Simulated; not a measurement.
# SrFe2As2: E(q) by the generalised Bloch theorem, part 2 of 2

Wanted: E(q) and the moments of SrFe2As2 along a path through the zone.

PBE, PAW set soft_1.

So far. Step 5 (Denser mesh): The run ends antiferromagnetic, with a net moment of 0 μB a cell. Step 6 (q = (0, 0, 0)): The largest moment is 1.76 μB, against 1.76 μB in the collinear run.

## Step 7: q = (0.167, 0, 0.167)

Level of this step: DFT, spin spiral by the generalised Bloch theorem, no spin-orbit coupling; PBE, PAW set soft_1; PAW set soft_1.

Only q changes. The cell stays that of the crystal, since the generalised Bloch theorem carries the rotation from cell to cell.

File input.yaml:

```yaml
crystal:
  lattice:
    - [0.0, 2.78915, 6.14825]
    - [2.75875, 0.0, 6.14825]
    - [2.75875, 2.78915, 0.0]
  atoms:
    - { symbol: Sr, position: [0.0, 0.0, 0.0] }
    - { symbol: Fe, position: [0.75, 0.75, 0.75], spin: 1.76, spin_axis: [1.0, 0.0, 0.0] }
    - { symbol: Fe, position: [0.25, 0.25, 0.25], spin: 1.76, spin_axis: [-1.0, 0.0, 0.0] }
    - { symbol: As, position: [0.3612, 0.3612, 0.6388] }
    - { symbol: As, position: [0.6388, 0.6388, 0.3612] }
kpoints:
  mp_grid: { grid: [12, 12, 12] }
hamiltonian:
  xc: pbe
  pseudopotentials: { kind: paw, paw: { folder: soft_1 } }
scf:
  occupations: { method: fermi_dirac, width: 0.05 }
  max_iter: 120
  convergence: { dr2_threshold: 1.0e-08 }
  lower_state_search: "off"
basis:
  ecutwfc: 420.0
magnetization:
  noncollinear: true
  spin_spiral: { q: [0.16666667, 0.0, 0.16666667] }
checkpoint:
  read: start
```

Command:

```console
> dft run input.yaml --threads 2 --pin off --max-ram 5632MiB --backend cpu --events-out ev --progress --plain --runs-dir out
```

Numbers of over 12 decimals in the logs are rounded to 6 here.

What it wrote:

```text
Warning: checkpoint.read: spin treatment differs: saved collinear, current noncollinear; the saved charge density seeds this run and the saved magnetisation is carried along the axis that this deck's starting moments share; the saved density holds an absolute magnetisation of 4.0e0 μB; saved orbitals and DFT+U occupations are not carried; the saved PAW projector densities are carried along that axis
Warning: checkpoint.read: magnetization.spin_spiral differs: saved none, current q = [0.16666667, 0, 0.16666667]; the saved state is no spin spiral's: the SCF starts from none of its orbitals and from its density, each atom's moment turned about z as a whole to its place on this deck's spiral. A spiral's own state at q: [0, 0, 0] serves better. It can stay in the state that the saved wavevector led to. Under scf.lowe [...]
Engine: dft, aarch64-unknown-linux-gnu
Pseudopotentials: kind: paw
Pseudopotential: Sr, paw, valence charge 10, recommended cutoff 420 eV (normal), soft_1/Sr.paw
Pseudopotential: Fe, paw, valence charge 16, recommended cutoff 420 eV (normal), soft_1/Fe.paw
Pseudopotential: As, paw, valence charge 15, recommended cutoff 420 eV (normal), soft_1/As.paw
Functional definition: PBE
  parameter kappa = 0.804
  parameter beta = 0.066725
  exchange = pbe_x(kappa = kappa, mu = beta*pi^2/3)
  correlation = pbe_c(beta = beta)
Crystal: 5 atoms, lattice volume = 94.616 Å³
Basis set: ecut = 420 eV, 1889 PW (Γ)
Bands: 88, of which v1, the nominal top of the filled ones, is band 72 counted from 1 (71 counted from 0)
Symmetry: 2 space group operations
k-points: 476 of 1728
Spin spiral: q = (0.16666667, 0, 0.16666667) of the reciprocal vectors; moments are told in the frame that turns with it, a site's in that at the site
Non-local potential: Sr, projectors of the file, l = 0: 3, l = 1: 2, l = 2: 2
Non-local potential: Fe, projectors of the file, l = 0: 3, l = 1: 2, l = 2: 3, l = 3: 1
Non-local potential: As, projectors of the file, l = 0: 2, l = 1: 2, l = 2: 3, l = 3: 1
PAW form: soft (Blöchl's): semilocal exchange-correlation on the pseudo side does not see the compensation charge
PAW one-centre angular grid: Sr, 110 points (default); XC on 64 Gauss nodes
PAW one-centre angular grid: Fe, 590 points (default); XC on 64 Gauss nodes
PAW one-centre angular grid: As, 590 points (default); XC on 64 Gauss nodes
Initial density: read from a saved state, or passed on in memory by an earlier SCF of this step, an earlier step, the calling program or the single point that the run made first
Starting moments: Σ|m| = 3.52 μB on 2 of 5 sites; this step starts from the density that it was given
Initial wavefunctions: pseudopotential atomic-orbital guess
Functional: x = pbe(κ = 0.804, μ = 0.219515), c = pbe(β = 0.066725)
iter 1 solved again at ethr=1.32e-6 eV; its pass at ethr=3.10e-3 eV (dr2=9.51e-4 eV) is discarded
[...]
SCF iter   3: F=—  HF=-22220.144941 eV  |F-HF|=—  |Δ(HF+E_count)|=   8.99e-3  Δρ=5.30e-3  dr2=3.03e-2  dr2_m=1.66e-3  ethr=2.29e-7  |M|=1.88e-4 ∫|m|=4.06e0 μB  |m|>n=0.0e0 m-floor=0.0e0 τ_xc=1.7e-2 mc-row=0.0e0  β_m=0.20  ⟨swp⟩=3.4  Hψ=120152  notcnv=0  defer=1  recentre
SCF iter   4: F=—  HF=-22220.140234 eV  |F-HF|=—  |Δ(HF+E_count)|=   4.71e-3  Δρ=2.76e-3  dr2=3.69e-4  dr2_m=2.07e-3  ethr=2.29e-7  |M|=2.24e-4 ∫|m|=4.03e0 μB  |m|>n=0.0e0 m-floor=0.0e0 τ_xc=1.4e-2 mc-row=0.0e0  β_m=0.66  ⟨swp⟩=3.2  Hψ=95566  notcnv=0  defer=1
SCF iter   5: F=—  HF=-22220.142762 eV  |F-HF|=—  |Δ(HF+E_count)|=   2.53e-3  Δρ=1.54e-3  dr2=2.68e-3  dr2_m=1.26e-4  ethr=1.13e-7  |M|=1.31e-2 ∫|m|=4.06e0 μB  |m|>n=0.0e0 m-floor=0.0e0 τ_xc=2.2e-2 mc-row=0.0e0  β_m=0.44  ⟨swp⟩=3.0  Hψ=111494  notcnv=0  defer=1
SCF iter   6: F=—  HF=-22220.142683 eV  |F-HF|=—  |Δ(HF+E_count)|=   7.87e-5  Δρ=1.11e-3  dr2=1.43e-3  dr2_m=1.08e-4  ethr=1.13e-7  |M|=9.40e-3 ∫|m|=4.05e0 μB  |m|>n=0.0e0 m-floor=0.0e0 τ_xc=2.2e-2 mc-row=0.0e0  β_m=0.39  ⟨swp⟩=2.0  Hψ=76469  notcnv=0  defer=1
SCF iter   7: F=—  HF=-22220.142684 eV  |F-HF|=—  |Δ(HF+E_count)|=   7.01e-7  Δρ=4.70e-4  dr2=2.66e-4  dr2_m=2.41e-5  ethr=1.13e-7  |M|=3.95e-3 ∫|m|=4.06e0 μB  |m|>n=0.0e0 m-floor=0.0e0 τ_xc=2.2e-2 mc-row=0.0e0  β_m=0.65  ⟨swp⟩=2.0  Hψ=53401  notcnv=0  defer=1
SCF iter   8: F=—  HF=-22220.142682 eV  |F-HF|=—  |Δ(HF+E_count)|=   1.65e-6  Δρ=7.54e-5  dr2=7.51e-6  dr2_m=1.41e-6  ethr=8.14e-8  |M|=2.83e-4 ∫|m|=4.06e0 μB  |m|>n=0.0e0 m-floor=0.0e0 τ_xc=2.2e-2 mc-row=0.0e0  β_m=0.82  ⟨swp⟩=2.0  Hψ=49881  notcnv=0  defer=1
SCF iter   9: F=—  HF=-22220.142639 eV  |F-HF|=—  |Δ(HF+E_count)|=   4.32e-5  Δρ=6.38e-5  dr2=4.76e-6  dr2_m=2.25e-7  ethr=2.30e-9  |M|=5.33e-4 ∫|m|=4.06e0 μB  |m|>n=0.0e0 m-floor=0.0e0 τ_xc=2.2e-2 mc-row=0.0e0  β_m=0.76  ⟨swp⟩=2.0  Hψ=72250  notcnv=0  defer=1
SCF iter  10: F=—  HF=-22220.142639 eV  |F-HF|=—  |Δ(HF+E_count)|=   1.74e-7  Δρ=1.87e-5  dr2=4.21e-7  dr2_m=2.01e-8  ethr=1.45e-9  |M|=1.62e-4 ∫|m|=4.06e0 μB  |m|>n=0.0e0 m-floor=0.0e0 τ_xc=2.2e-2 mc-row=0.0e0  β_m=0.75  ⟨swp⟩=2.0  Hψ=61165  notcnv=0  defer=1
SCF iter  11: F=—  HF=-22220.142639 eV  |F-HF|=—  |Δ(HF+E_count)|=   3.89e-9  Δρ=1.13e-5  dr2=1.51e-7  dr2_m=7.01e-9  ethr=1.29e-10  |M|=9.27e-5 ∫|m|=4.06e0 μB  |m|>n=0.0e0 m-floor=0.0e0 τ_xc=2.2e-2 mc-row=0.0e0  β_m=0.87  ⟨swp⟩=2.0  Hψ=70607  notcnv=0  defer=1
SCF iter  12: F=—  HF=-22220.142639 eV  |F-HF|=—  |Δ(HF+E_count)|=  1.06e-10  Δρ=7.99e-6  dr2=7.01e-8  dr2_m=2.88e-9  ethr=4.63e-11  |M|=6.85e-5 ∫|m|=4.06e0 μB  |m|>n=0.0e0 m-floor=0.0e0 τ_xc=2.2e-2 mc-row=0.0e0  β_m=0.63  ⟨swp⟩=1.8  Hψ=43555  notcnv=0  defer=1
iter 13 met the thresholds in force, and the SCF goes on: an eigenvalue changes by 0.47 meV, over its tolerance of 0.16 meV (output.eigenvalues, Limitations)
SCF iter  13: F=-22220.142639 eV  HF=-22220.142639 eV  |F-HF|=5.67e-9  |Δ(HF+E_count)|=   2.17e-9  Δρ=2.25e-6  dr2=6.37e-9  dr2_m=1.86e-10  ethr=3.06e-12  |M|=1.20e-5 ∫|m|=4.06e0 μB  |m|>n=0.0e0 m-floor=0.0e0 τ_xc=2.2e-2 mc-row=0.0e0  β_m=0.53  ⟨swp⟩=2.9  Hψ=129479  notcnv=0
iter 14 met the thresholds in force, and the SCF goes on: an eigenvalue changes by 0.41 meV, over its tolerance of 0.16 meV (output.eigenvalues, Limitations)
SCF iter  14: F=-22220.142639 eV  HF=-22220.142639 eV  |F-HF|=6.73e-9  |Δ(HF+E_count)|=  9.46e-11  Δρ=2.48e-6  dr2=7.28e-9  dr2_m=3.44e-10  ethr=1.95e-12  |M|=2.03e-5 ∫|m|=4.06e0 μB  |m|>n=0.0e0 m-floor=0.0e0 τ_xc=2.2e-2 mc-row=0.0e0  β_m=1.00  ⟨swp⟩=1.2  Hψ=92381  notcnv=0
Mixer restart at iter 14: flushing history
```

Wall time 26 min (2 threads of Arm Neoverse V1, shared host); peak memory 5 GiB.

The run was cut off at the time left to it in the session, and no result is taken from it.

## Step 8: q = (0.333, 0, 0.333)

Edit input.yaml of step 7 so:

```diff
@@ -25,3 +25,3 @@
   noncollinear: true
-  spin_spiral: { q: [0.16666667, 0.0, 0.16666667] }
+  spin_spiral: { q: [0.33333333, 0.0, 0.33333333] }
 checkpoint:
```

What it wrote:

```text
Warning: checkpoint.read: spin treatment differs: saved collinear, current noncollinear; the saved charge density seeds this run and the saved magnetisation is carried along the axis that this deck's starting moments share; the saved density holds an absolute magnetisation of 4.0e0 μB; saved orbitals and DFT+U occupations are not carried; the saved PAW projector densities are carried along that axis
[...]
SCF iter  14: F=—  HF=-22220.219318 eV  |F-HF|=—  |Δ(HF+E_count)|=   2.80e-8  Δρ=2.74e-5  dr2=8.33e-7  dr2_m=2.86e-8  ethr=3.29e-11  |M|=2.10e-4 ∫|m|=4.31e0 μB  |m|>n=0.0e0 m-floor=0.0e0 τ_xc=2.9e-2 mc-row=0.0e0  β_m=0.57  ⟨swp⟩=2.9  Hψ=75690  notcnv=0  defer=96  recentre
iter 15 met the thresholds in force, and the SCF goes on: an eigenvalue changes by 0.40 meV, over its tolerance of 0.16 meV (output.eigenvalues, Limitations)
SCF iter  15: F=-22220.219318 eV  HF=-22220.219318 eV  |F-HF|=4.52e-9  |Δ(HF+E_count)|=   3.17e-8  Δρ=1.97e-6  dr2=5.80e-9  dr2_m=1.91e-10  ethr=5.18e-12  |M|=8.03e-6 ∫|m|=4.31e0 μB  |m|>n=0.0e0 m-floor=0.0e0 τ_xc=2.9e-2 mc-row=0.0e0  β_m=0.75  ⟨swp⟩=3.0  Hψ=160215  notcnv=0
```

It took 26 min on 2 threads; peak memory 5 GiB.

The run was cut off at the time left to it in the session, and no result is taken from it.

## Step 9: q = (0.5, 0, 0.5)

Edit input.yaml of step 8 so:

```diff
@@ -25,3 +25,3 @@
   noncollinear: true
-  spin_spiral: { q: [0.33333333, 0.0, 0.33333333] }
+  spin_spiral: { q: [0.5, 0.0, 0.5] }
 checkpoint:
```

What it wrote:

```text
[...]
Crystal: 5 atoms, lattice volume = 94.616 Å³
Basis set: ecut = 420 eV, 1889 PW (Γ)
Bands: 88, of which v1, the nominal top of the filled ones, is band 72 counted from 1 (71 counted from 0)
Symmetry: 2 space group operations
k-points: 476 of 1728
[...]
site 2: m = (-1.9849, +0.0000, +0.0000) μB, |m| = 1.9849 μB  (R = 0.99 Å)
  site 3: m = (-0.0000, +0.0000, +0.0000) μB, |m| = 0.0000 μB  (R = 0.99 Å)
  site 4: m = (-0.0000, +0.0000, +0.0000) μB, |m| = 0.0000 μB  (R = 0.99 Å)
Free energy (F): -22220.273390 eV
[...]
Internal energy: -22220.261168 eV  (E = F + TS)
E sigma→0 (E₀):  -22220.267279 eV
Entropy (-TS):   -0.012222 eV (-2.444 meV/atom)
Fermi energy:    12.289274 eV
[...]
[key lines of the parts left out:]
SCF converged after 15 iterations
Magnetization: |M| = 0.0000 μB,  M = (-0.0000, +0.0000, +0.0000) μB
```

Elapsed: 25 min, on 2 threads; peak memory 5 GiB; 50 min of CPU time.

The energy of the cell lies 167 meV below that at q = 0, and the largest moment is 1.98 μB against 1.76 μB.

## Step 10: Other settings

A test of how the program answers to a changed input.

Edit input.yaml of step 9 so:

```diff
@@ -18,3 +18,3 @@
   occupations: { method: fermi_dirac, width: 0.05 }
-  max_iter: 120
+  max_iter: 100
   convergence: { dr2_threshold: 1.0e-08 }
@@ -25,4 +25,3 @@
   noncollinear: true
-  spin_spiral: { q: [0.5, 0.0, 0.5] }
-checkpoint:
-  read: start
+  spin_spiral: { q: [0.5, 1.0, 0.5] }
+  magnetic_field: 300
```

Command:

```console
> dft run input.yaml --threads 4 --pin off --max-ram 11264MiB --backend cpu --events-out ev --progress --plain --runs-dir out
```

What it wrote:

```text
Error: 2 input errors — fix all and re-run
  1. inconsistent input (magnetization.magnetic_field, magnetization.noncollinear): is one number, which names no direction under noncollinear: true — type the three Cartesian components in T, for example [0, 0, 100]
```

It took 0.03 s on 4 threads; peak memory 0.032 GiB.

The run ended with an error.

The program's message: “Error: 2 input errors — fix all and re-run”

The change that led to it: magnetization = {"magnetic_field": 300}.

[Logs and program files are shortened in this print: banners, set-up blocks, solver, clock and traceback lines can be left out without a mark of their own.]

[Logs are printed without paths, hosts, clocks, repeated set-up lines and the standing remarks that a program may print on its own settings, such as how far it seeks lower states.]

[Hosts, paths, dates, database ids (printed as entryN), source tags and the programs' standing remarks are cut or masked in the printed files.]
